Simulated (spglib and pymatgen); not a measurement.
V3O5 structure problem

```
V3O5
1.0
    5.02434    -2.49131     0.00000
    5.02434     2.49131     0.00000
   -2.64715     0.00000     6.50329
V O
6 10
Cartesian
 -0.60602   0.02377   4.68178
  8.00754  -0.02377   1.82151
  6.68397   0.02377   5.07315
  0.71756  -0.02377   1.43014
  3.70076   0.00000   3.25164
  5.02434   0.00000   0.00000
  5.21272  -0.74570   4.30570
  2.18881   0.74570   2.19759
  0.86523  -0.74570   5.44924
  6.53629   0.74570   1.05405
  4.06362   1.70201   0.36282
  3.33791  -1.70201   6.14047
  4.66149   1.70201   2.88883
  2.74004  -1.70201   3.61446
  3.03898   0.96862   4.87747
  4.36255  -0.96862   1.62582
```

**Question.** Give the reciprocal lattice vectors (with 2π) and the volume of the Brillouin zone.

**Answer.** rows in 1/Å:
```
 0.6253  -1.2610   0.2545
 0.6253   1.2610   0.2545
 0.0000   0.0000   0.9662
```

Zone volume 1.524 Å⁻³.

**Question.** How many irreducible k-points remain of a Γ-centred 5×5×4 mesh, with time reversal?

**Answer.** 33 of 100.

The structure is the DFT-relaxed one (GGA, GGA+U or r2SCAN) of Materials Project entry mp-30987. Worked out with spglib and pymatgen to 0.01 Å.
